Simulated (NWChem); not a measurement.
System: C3H7O2, doublet; SMILES COCC[O]

```xyz
12

C      0.5822     1.9411     0.1792
O     -0.5042     1.2157    -0.3106
C     -0.6688    -0.0478     0.2586
C      0.2575    -1.1008    -0.3622
O      0.1353    -2.3334     0.1643
H      0.5124     2.0980     1.2736
H      1.5571     1.4583    -0.0313
H      0.5792     2.9227    -0.3149
H     -1.7113    -0.3516     0.0750
H     -0.5148    -0.0343     1.3559
H      0.1813    -1.0902    -1.4737
H      1.3224    -0.8167    -0.1669
```
Atoms are numbered in this order, from 1.

Computed with NWChem. Spin-unrestricted. All runs use the structure optimised with PBE0/def2-SVP, spin-unrestricted. Not confirmed as a minimum by frequencies. No stability test was run on the SCF state. Level MN15/def2-SVP: energy and gradient on several grids; changes count from the extra-fine grid, which is no exact limit either.

Which is the coarsest grid (coarse; medium; fine; xfine; xcoarse) from which on the energy stays within 100 μHa and each gradient component within 200 μHa/bohr of xfine?

medium.
```tsv
grid	size of the energy change (μHa)	largest change of a gradient component (μHa/bohr)	time, medium = 1 (rough)
xcoarse	60000	2000	about 1
coarse	2000	200	about 1
medium	20	40	about 1
fine	< 10	< 30	about 1
xfine	< 10	< 30	3
```
